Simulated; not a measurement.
## Worked example: self-consistent single point of a sheet of BiSb (2 atoms in the cell) in the unnamed code

Level of theory: PBE (plane waves, PAW; the unnamed code).

Input:

Input for the unnamed code:
```yaml
crystal:
  lattice:
    - [4.94040800, 0.00000000, 0.00000000]
    - [-2.47020400, 4.27851900, 0.00000000]
    - [0.00000000, 0.00000000, 14.00000000]
  atoms:
    - { symbol: Bi, position: [0.66666700, 0.33333300, 0.50000000] }
    - { symbol: Sb, position: [0.33333300, 0.66666700, 0.50000000] }
kpoints:
  mp_grid:
    grid: [4, 4, 1]
hamiltonian:
  xc: pbe
  pseudopotentials:
    kind: paw
scf:
  occupations:
    method: cold
    width: 0.136
output:
  forces: true
  eigenvalues: true
  stress: true
```

Output, abridged:

```
WARN the atoms were moved onto the symmetric positions of the space group found under crystal.symmetry.tolerance 1.0e-5 (fractional …
WARN basis.ecutwfc = 420 eV, the default
WARN dft: RAYON_NUM_THREADS=1 ignored (pool sized by the plan → 1); use --threads N
Pseudopotentials: kind: paw
Pseudopotential: Bi, paw, valence charge 15
Pseudopotential: Sb, paw, valence charge 15
Crystal: 2 atoms, lattice volume = 295.927 Å³
Basis set: ecut = 420 eV, 5777 PW (Γ), exchange–correlation on 72×72×192 points (8 copies of the dense FFT grid, shifted against one another)
Bands: 19, of which v1, the nominal top of the filled ones, is band 15 counted from 1 (14 counted from 0)
Symmetry: 12 space group operations
Space group: P-6m2 (ITA 187), of the structure as read, at distance tolerance 6.7e-5 Å
k-points: 4 of 16 (time reversal used)
Initial density: superposition of atomic densities (neutral atoms: chi_scale 0, normalization atom), corrected by the library's trained network
Initial wavefunctions: pseudopotential atomic-orbital guess
Eigensolver: davidson
Functional: x = pbe(κ = 0.804, μ = 0.2195149727645171), c = pbe(β = 0.06672455060314922)
SCF iter   1: F=—  HF=-18879.647737 eV  |F-HF|=—  |Δ(HF+E_count)|=         —  Δρ=2.70e-3  dr2=5.92e-2  ethr=1.77e-3  ⟨swp⟩=7.0  Hψ=434  notcnv=0
all-band conjugate gradients solve this SCF's bands
preconditioner: auto → LDOS
SCF iter   2: F=—  HF=-18879.637407 eV  |F-HF|=—  |Δ(HF+E_count)|=   1.03e-2  S|Δr|=    0.00e0  Δρ=2.49e-3  dr2=2.24e-2  ethr=1.97e-4  ⟨swp⟩=2.0  Hψ=142  notcnv=0
SCF iter   3: F=—  HF=-18879.635836 eV  |F-HF|=—  |Δ(HF+E_count)|=   1.57e-3  S|Δr|=    0.00e0  Δρ=4.69e-4  dr2=2.54e-3  ethr=7.47e-5  ⟨swp⟩=2.0  Hψ=109  notcnv=0
SCF iter   4: F=—  HF=-18879.635814 eV  |F-HF|=—  |Δ(HF+E_count)|=   2.22e-5  S|Δr|=    0.00e0  Δρ=2.25e-4  dr2=1.99e-4  ethr=8.48e-6  ⟨swp⟩=2.5  Hψ=113  notcnv=0
SCF iter   5: F=—  HF=-18879.635780 eV  |F-HF|=—  |Δ(HF+E_count)|=   3.41e-5  S|Δr|=    0.00e0  Δρ=9.65e-5  dr2=7.47e-5  ethr=6.64e-7  ⟨swp⟩=3.0  Hψ=135  notcnv=0
SCF iter   6: F=—  HF=-18879.635774 eV  |F-HF|=—  |Δ(HF+E_count)|=   6.05e-6  S|Δr|=    0.00e0  Δρ=5.92e-5  dr2=2.85e-5  ethr=2.49e-7  ⟨swp⟩=2.0  Hψ=81  notcnv=0
SCF iter   7: F=—  HF=-18879.635771 eV  |F-HF|=—  |Δ(HF+E_count)|=   2.44e-6  S|Δr|=    0.00e0  Δρ=2.12e-5  dr2=3.71e-6  ethr=9.51e-8  ⟨swp⟩=1.8  Hψ=79  notcnv=0
SCF iter   8: F=—  HF=-18879.635771 eV  |F-HF|=—  |Δ(HF+E_count)|=   1.94e-7  S|Δr|=    0.00e0  Δρ=7.35e-6  dr2=1.92e-7  ethr=1.24e-8  ⟨swp⟩=2.0  Hψ=96  notcnv=0
SCF iter   9: F=—  HF=-18879.635772 eV  |F-HF|=—  |Δ(HF+E_count)|=   2.96e-7  S|Δr|=    0.00e0  Δρ=4.81e-6  dr2=1.34e-7  ethr=3.33e-10  ⟨swp⟩=8.8  Hψ=399  notcnv=0
SCF iter  10: F=-18879.635772 eV  HF=-18879.635772 eV  |F-HF|=2.33e-10  |Δ(HF+E_count)|=   3.49e-9  S|Δr|=    0.00e0  Δρ=1.33e-6  dr2=1.06e-8  ethr=3.33e-10  ⟨swp⟩=6.0  Hψ=322  notcnv=0
SCF 1 converged in 10 iterations: F = -18879.635772 eV  dr2 = 1.06e-8
SCF converged after 10 iterations
Stability not checked (fill_not_monotonic)
Free energy (F): -18879.635772 eV
Harris-Foulkes:  -18879.635772 eV  (|F-HF|=2.33e-10)
Internal energy: -18879.599178 eV  (E = F + TS)
E sigma→0 (E₀):  -18879.623574 eV
Entropy (-TS):   -0.036594 eV (-18.297 meV/atom)
Fermi energy:    -1.193274 eV
--- Per-component energies (eV) ---
  E_band       = -610.375120
  E_kinetic    = 509.661482
  E_local      = -9984.712771  (includes V_loc(G=0)·N_el)
  E_nonlocal   = 921.608073
  E_hartree    = 4481.003912
  E_xc         = -288.685638
  E_vxc        = -238.945468  (∫ρ·V_xc dr)
  E_paw        = -15238.250030  (= ΣΔE_a)
  E_vpaw       = -779.994799  (= ΣTr[D̂ρ^β])
  E_aug_tail   = -0.000439  (compensation charges beyond the density's cutoff)
  E_ewald      = 719.776232
  E_smearing   = -0.036594  (= −TS)
  E_closure    = -0.000000  (closes the sum)
  Σ components = -18879.635772   (vs F -18879.635772, Δ=0.00e0)
--- Forces (eV/Å), atoms counted from 1 ---
  atom   1  Bi     0.00000000    -0.00000000    -0.00000000
  atom   2  Sb     0.00000000     0.00000000     0.00000000
  max |Σ_I F_I| component: 2.22e-16 eV/Å
--- Stress (GPa, compression-positive) ---
        1.553591       0.000000      -0.000000
        0.000000       1.553591       0.000000
       -0.000000       0.000000      -0.000029
  P = ⅓ Tr σ = 1.0357 GPa (10.357 kbar)
  The stress holds the Pulay correction. Without it, at fixed plane waves, as pw.x and ABINIT print it: P = 1.0287 GPa
--- Band table (eV) ---
  k-point 0: bands = ["-30.3620", "-30.3620", "-30.2617", "-30.2617", "-30.2542", "-24.2821", "-24.2821", "-24.1648", "-24.1574", "-24.1574", "-13.5899", "-7.4866", "-3.9027", "-3.9027", "-3.8654", "0.3104", "0.3104", "1.2002", "1.8470"]
  k-point 1: bands = ["-30.3638", "-30.3628", "-30.2618", "-30.2616", "-30.2535", "-24.2812", "-24.2758", "-24.1613", "-24.1586", "-24.1574", "-13.2007", "-9.0171", "-4.4475", "-3.4264", "-2.8595", "0.0687", "0.6872", "1.7515", "2.4400"]
  k-point 2: bands = ["-30.3656", "-30.3637", "-30.2619", "-30.2616", "-30.2528", "-24.2803", "-24.2695", "-24.1597", "-24.1578", "-24.1573", "-12.5672", "-10.3705", "-4.8495", "-2.6865", "-2.6090", "-1.2669", "2.9935", "3.7595", "3.7782"]
  k-point 3: bands = ["-30.3656", "-30.3638", "-30.2620", "-30.2615", "-30.2528", "-24.2822", "-24.2674", "-24.1595", "-24.1580", "-24.1575", "-12.5824", "-10.3060", "-5.3820", "-2.6453", "-1.1764", "-1.1679", "0.7175", "3.2773", "3.3896"]
```

The run converged in 10 iterations.

The starting cell was generated: these elements placed on a structure prototype, without a prior relaxation; it need not be a known phase or ordering of this composition. Spin-orbit coupling is off.
